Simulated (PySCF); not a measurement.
Gas-phase reaction: 3 (CH₃)₃SiF + CH₃F = 2 (CH₃)₃SiH + SiF₄ + C₄H₁₀ (isobutane)

Computed with PySCF and rigid-rotor harmonic-oscillator thermochemistry at 1 bar. † marks an energy on the PBE0/def2-TZVP geometry and frequencies; other levels use their own. MP2 and CCSD(T) freeze the core. All species are closed-shell singlets. B3LYP is the form with VWN-RPA correlation. MP2 isn't extrapolated to the basis-set limit; its ΔH°(298 K) is -112.8 kJ in def2-SVP and -112.6 kJ in def2-TZVPP. CCSD(T) isn't extrapolated to the basis-set limit. The harmonic model lacks anharmonicity and excited electronic states, which grow with temperature; levels with a mode under 35 cm⁻¹ are left out. Internal rotation in (CH₃)₃SiF, (CH₃)₃SiH, C₄H₁₀ (isobutane) is treated as a harmonic vibration of one conformer, which makes the entropy rough.

```json
[
 {"level": "B3LYP/def2-TZVP†", "ΔE electronic, kJ": "-85", "ΔH°(298 K), kJ": "-85", "ΔS°(298 K), J/K": "-41", "ΔG°(1400 K), kJ": "-15"},
 {"level": "CCSD(T)/def2-SVP†", "ΔE electronic, kJ": "-108", "ΔH°(298 K), kJ": "-108", "ΔS°(298 K), J/K": "-41", "ΔG°(1400 K), kJ": "-38"},
 {"level": "M06-2X/def2-TZVP†", "ΔE electronic, kJ": "-98", "ΔH°(298 K), kJ": "-98", "ΔS°(298 K), J/K": "-41", "ΔG°(1400 K), kJ": "-28"},
 {"level": "MP2/def2-TZVPP†", "ΔE electronic, kJ": "-113", "ΔH°(298 K), kJ": "-113", "ΔS°(298 K), J/K": "-41", "ΔG°(1400 K), kJ": "-43"},
 {"level": "PBE/def2-SVP", "ΔE electronic, kJ": "-62", "ΔH°(298 K), kJ": "-62", "ΔS°(298 K), J/K": "-42", "ΔG°(1400 K), kJ": "7"},
 {"level": "PBE0/def2-TZVP", "ΔE electronic, kJ": "-86", "ΔH°(298 K), kJ": "-86", "ΔS°(298 K), J/K": "-41", "ΔG°(1400 K), kJ": "-16"},
 {"level": "ωB97M-V/def2-TZVP†", "ΔE electronic, kJ": "-85", "ΔH°(298 K), kJ": "-85", "ΔS°(298 K), J/K": "-41", "ΔG°(1400 K), kJ": "-15"}
]
```
ΔH° is lowest at MP2/def2-TZVPP† and highest at PBE/def2-SVP. No reference value is set beside these.
